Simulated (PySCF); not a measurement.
Gas-phase reaction: 3 CdF2 + 2 CF ⇌ 3 Cd + 2 CF4

Computed with PySCF and rigid-rotor harmonic-oscillator thermochemistry at 1 bar. † marks an energy on the PBE0/def2-TZVP geometry and frequencies; other levels use their own. MP2 and CCSD(T) freeze the core. Open shells (unrestricted): CF (multiplicity 2, electronic degeneracy 4); the rest are closed-shell singlets. Spin-orbit splitting is ignored; it lowers the true energy and changes the entropy of CF. Cd: scalar-relativistic def2 core potential, no spin-orbit coupling. MP2 isn't extrapolated to the basis-set limit; its ΔH°(298 K) is -987.0 kJ in def2-SVP and -943.8 kJ in def2-TZVPP. CCSD(T) isn't extrapolated to the basis-set limit; its ΔH°(298 K) is -956.8 kJ in def2-SVP and -887.1 kJ in def2-TZVPP. The harmonic model lacks anharmonicity and excited electronic states, which grow with temperature; levels with a mode under 35 cm⁻¹ are left out.

```json
[
 {"level": "CCSD(T)/def2-SVP†", "ΔE electronic, kJ": "-993", "ΔH°(298 K), kJ": "-957", "ΔS°(298 K), J/K": "-189", "ΔG°(1800 K), kJ": "-595"},
 {"level": "M06-2X/def2-TZVP†", "ΔE electronic, kJ": "-972", "ΔH°(298 K), kJ": "-936", "ΔS°(298 K), J/K": "-189", "ΔG°(1800 K), kJ": "-574"},
 {"level": "MP2/def2-TZVPP†", "ΔE electronic, kJ": "-980", "ΔH°(298 K), kJ": "-944", "ΔS°(298 K), J/K": "-189", "ΔG°(1800 K), kJ": "-582"},
 {"level": "PBE/def2-SVP", "ΔE electronic, kJ": "-1074", "ΔH°(298 K), kJ": "-1041", "ΔS°(298 K), J/K": "-187", "ΔG°(1800 K), kJ": "-686"},
 {"level": "PBE0/def2-QZVP†", "ΔE electronic, kJ": "-901", "ΔH°(298 K), kJ": "-865", "ΔS°(298 K), J/K": "-189", "ΔG°(1800 K), kJ": "-503"},
 {"level": "PBE0/def2-SVP†", "ΔE electronic, kJ": "-1086", "ΔH°(298 K), kJ": "-1051", "ΔS°(298 K), J/K": "-189", "ΔG°(1800 K), kJ": "-689"},
 {"level": "r2SCAN/def2-TZVP†", "ΔE electronic, kJ": "-901", "ΔH°(298 K), kJ": "-865", "ΔS°(298 K), J/K": "-189", "ΔG°(1800 K), kJ": "-503"}
]
```
ΔH° is lowest at PBE0/def2-SVP† and highest at PBE0/def2-QZVP†. No reference value is set beside these.
